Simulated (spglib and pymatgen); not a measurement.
Space group I4/mmm (No. 139); a = b = 6.5515 Å, c = 5.1891 Å, α = β = γ = 90.00°

| atom | site | symmetry | x | y | z |
|---|---|---|---|---|---|
| Er | 2a | 4/mmm | 0.0000 | 0.0000 | 0.0000 |
| V | 4d | -4m2 | 0.0000 | 0.5000 | 0.2500 |
| Ga | 8h | m.2m | 0.3033 | 0.3033 | 0.0000 |

**Question.** List all atoms of the conventional cell.

**Answer.** 14 atoms, in fractional coordinates:

```
atom       x       y       z
----  ------  ------  ------
Er    0.0000  0.0000  0.0000
Er    0.5000  0.5000  0.5000
V     0.0000  0.5000  0.2500
V     0.0000  0.5000  0.7500
V     0.5000  0.0000  0.2500
V     0.5000  0.0000  0.7500
Ga    0.1967  0.1967  0.5000
Ga    0.1967  0.8033  0.5000
Ga    0.3033  0.3033  0.0000
Ga    0.3033  0.6967  0.0000
Ga    0.6967  0.3033  0.0000
Ga    0.6967  0.6967  0.0000
Ga    0.8033  0.1967  0.5000
Ga    0.8033  0.8033  0.5000
```

Structure: Materials Project mp-11436, relaxed with DFT. Analysis: spglib and pymatgen, 0.01 Å.
